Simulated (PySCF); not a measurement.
A structure optimised at B3LYP-D3(BJ)/def2-SVP, used in a PySCF frequency run:

```xyz
11

Ga    -0.3596    -0.6307     0.0000
H     -1.3748    -1.8223     0.0000
C     -0.6786     1.3295     0.0000
C      0.5958     2.1810     0.0000
H     -1.3084     1.5608    -0.8775
H     -1.3084     1.5608     0.8775
H      1.2205     1.9828     0.8870
H      1.2205     1.9828    -0.8870
H      0.3716     3.2614     0.0000
O      1.3515    -1.1938     0.0000
H      2.0101    -0.4874     0.0000
```

### Question
Write its SMILES, formula and point group.

### Answer
C[CH2][GaH][OH], C2H7GaO, Cs

### Question
What are its rotational constants (standard atomic weights)?

### Answer
7.9481, 3.2021, 2.3491 GHz
